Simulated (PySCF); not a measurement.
Gas-phase reaction: 3 AlCH₃ + 2 C₄H₁₀ (n-butane) → 3 Al(CH₃)₃ + 2 CH

Method: PySCF energies plus ideal-gas RRHO corrections (1 bar). † marks an energy on the PBE0/def2-TZVP geometry and frequencies; other levels use their own. Open shells (unrestricted): CH (multiplicity 2); the rest are closed-shell singlets. Spin-orbit splitting is ignored; it lowers the true energy and changes the entropy of CH. B3LYP is the form with VWN-RPA correlation. AlCH₃: computed as isolated molecules; such fragments, hydroxides, amides, oligomers or adducts are transient or little studied in the gas. Warning, spin contamination: CH (B3LYP/def2-TZVP†, BLYP/def2-TZVP†, M06-2X/def2-TZVP†, PBE/def2-TZVP†, PBE0/def2-TZVP, r2SCAN/def2-TZVP†, LDA/def2-TZVP†, ωB97M-V/def2-TZVP†, ωB97X-V/def2-TZVP†).

```csv
level,"ΔH°(298 K), kJ"
B3LYP/def2-TZVP†,716
BLYP/def2-TZVP†,716
M06-2X/def2-TZVP†,[?]
PBE/def2-TZVP†,781
PBE0/def2-TZVP,758
r2SCAN/def2-TZVP†,[?]
LDA/def2-TZVP†,[?]
ωB97M-V/def2-TZVP†,[?]
ωB97X-V/def2-TZVP†,708
```

Q: Some entries are withheld; supply them.

A: 
- M06-2X/def2-TZVP†, ΔH°(298 K), kJ: 732
- r2SCAN/def2-TZVP†, ΔH°(298 K), kJ: 678
- LDA/def2-TZVP†, ΔH°(298 K), kJ: 930
- ωB97M-V/def2-TZVP†, ΔH°(298 K), kJ: 728
